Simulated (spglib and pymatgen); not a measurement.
**Nd(MnAl2)4: one structure**

```
CELL_PARAMETERS angstrom
     -4.44161     4.44161     2.59797
      4.44161    -4.44161     2.59797
      4.44161     4.44161    -2.59797
ATOMIC_POSITIONS crystal
  Nd 0.00000 0.00000 0.00000
  Mn 0.00000 0.00000 0.50000
  Mn 0.00000 0.50000 0.00000
  Mn 0.50000 0.50000 0.50000
  Mn 0.50000 0.00000 0.00000
  Al 0.34033 0.00000 0.34033
  Al 0.65967 0.00000 0.65967
  Al 0.00000 0.65967 0.65967
  Al 0.00000 0.34033 0.34033
  Al 0.27263 0.50000 0.77263
  Al 0.72737 0.50000 0.22737
  Al 0.50000 0.72737 0.22737
  Al 0.50000 0.27263 0.77263
```

Problem. Write the same structure as an XYZ file.

Solution. 
```xyz
13
Lattice="-4.4416 4.4416 2.5980 4.4416 -4.4416 2.5980 4.4416 4.4416 -2.5980" Properties=species:S:1:pos:R:3 pbc="T T T"
Nd     0.0000     0.0000     0.0000
Mn     2.2208     2.2208    -1.2990
Mn     2.2208    -2.2208     1.2990
Mn     2.2208     2.2208     1.2990
Mn    -2.2208     2.2208     1.2990
Al     0.0000     3.0232     0.0000
Al     0.0000     5.8600     0.0000
Al     5.8600     0.0000     0.0000
Al     3.0232     0.0000     0.0000
Al     4.4416     2.4218     0.0000
Al     0.0000     2.0198     2.5980
Al     2.0198     0.0000     2.5980
Al     2.4218     4.4416     0.0000
```

Structure: Materials Project mp-1104134, relaxed with DFT. Worked out with spglib and pymatgen to 0.01 Å.
